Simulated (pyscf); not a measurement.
Optimised with ωB97X-D3(BJ)/def2-SVP in PySCF.

Task: Estimate by transition-state theory the rate constant of Br–SnH₂–SnH₃ + H₂ -> H₃Sn–SnH₃ + HBr (singlet surface; Br–Sn, H–H broken, H–Sn, Br–H formed) at 1200 K, with ωB97M-D3(BJ)/def2-TZVP energies (ideal gas, 1 atm, RRHO with modes under 100 cm⁻¹ raised to 100, one conformer, R ln 2 for chiral ones without a mode under 150 cm⁻¹; no tunnelling).

Result: The electronic barrier is 48.1 kcal/mol and the thermal terms add +32.9, so ΔG‡ = 81.0 kcal/mol. With k_BT/h = 2.50e+13 s⁻¹ and RT = 2.385 kcal/mol, and a volume of 1.64e-19 cm³ per molecule at 1 atm, k = 7.2e-21 cm³ molecule⁻¹ s⁻¹. Wigner's tunnelling factor for 1031i cm⁻¹ would be 1.06. A shift of 1 kcal/mol in the barrier changes k by a factor 1.5. One saddle was located; it need not be the lowest between these sides. Elements up to Kr have no core potential and no relativistic terms here. Elements past Kr carry the def2 core potentials, without spin-orbit coupling.
